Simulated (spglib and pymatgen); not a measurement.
```
CELL_PARAMETERS angstrom
      5.17840    -4.40162     0.00000
      5.17840     4.40162     0.00000
     -2.18089     0.00000     6.33050
ATOMIC_POSITIONS crystal
  Cr 0.00000 0.00000 0.50000
  H  0.60559 0.12961 0.38253
  H  0.39441 0.87039 0.61747
  H  0.87039 0.39441 0.61747
  H  0.12961 0.60559 0.38253
  H  0.65614 0.92088 0.21390
  H  0.34386 0.07912 0.78610
  H  0.07912 0.34386 0.78610
  H  0.92088 0.65614 0.21390
  H  0.71860 0.14066 0.19522
  H  0.28140 0.85934 0.80478
  H  0.85934 0.28140 0.80478
  H  0.14066 0.71860 0.19522
  I  0.50000 0.50000 0.00000
  N  0.71399 0.05439 0.30054
  N  0.28601 0.94561 0.69946
  N  0.94561 0.28601 0.69946
  N  0.05439 0.71399 0.30054
  Cl 0.84521 0.84521 0.68432
  Cl 0.15479 0.15479 0.31568
```

### Question
Give it as an XYZ file.

### Answer

```xyz
20
Lattice="5.1784 -4.4016 0.0000 5.1784 4.4016 0.0000 -2.1809 0.0000 6.3305" Properties=species:S:1:pos:R:3 pbc="T T T"
Cr    -1.0904     0.0000     3.1652
H      2.9729    -2.0951     2.4216
H      5.2030     2.0951     3.9089
H      5.2030    -2.0951     3.9089
H      2.9729     2.0951     2.4216
H      7.7000     1.1653     1.3541
H      0.4760    -1.1653     4.9764
H      0.4760     1.1653     4.9764
H      7.7000    -1.1653     1.3541
H      4.0238    -2.5439     1.2358
H      4.1521     2.5439     5.0947
H      4.1521    -2.5439     5.0947
H      4.0238     2.5439     1.2358
I      5.1784     0.0000     0.0000
N      3.3235    -2.9033     1.9026
N      4.8524     2.9033     4.4279
N      4.8524    -2.9033     4.4279
N      3.3235     2.9033     1.9026
Cl     7.2613     0.0000     4.3321
Cl     0.9147     0.0000     1.9984
```

Structure: Materials Project mp-1181888, relaxed with DFT. (spglib and pymatgen; tolerance 0.01 Å.)
